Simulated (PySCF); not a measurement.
disilanyl(trifluoro)silane (F₃H₅Si₃), SMILES F[Si](F)([SiH2][SiH3])F.

The structure is a stationary point at PBE0-D3(BJ)/def2-SVP. The values are those of a single conformer.

Two levels are set side by side: PBE/def2-TZVP (PySCF) and HF/def2-TZVP (PySCF). Same geometry, gas phase. Differences are taken from unrounded values.

```csv
quantity,HF
orbital gap (eV),13.91
highest occupied level (eV),-11.41
lowest empty level (eV),2.50
dipole moment (D),2.76
mean polarisability (bohr³),72.5
```

Question: What does PBE give, and how far is it from HF? (The exact figures need the calculation; the answer reports its results.)

Answer: 
| quantity | PBE | PBE minus HF |
|---|---|---|
| orbital gap (eV) | 6.05 | -7.86 |
| highest occupied level (eV) | -7.61 | 3.80 |
| lowest empty level (eV) | -1.56 | -4.06 |
| dipole moment (D) | 2.41 | -0.34 |
| mean polarisability (bohr³) | 84.1 | 11.5 |

PBE's occupied levels lie high since its potential decays too fast outside the molecule; exact exchange lowers them and widens the gap. PBE's more diffuse valence density responds more strongly to a field. Differences between two approximate levels are no errors against the true value.

Rough cost on one machine, each run with all the roots and properties that it gave: HF against PBE about 1/2.
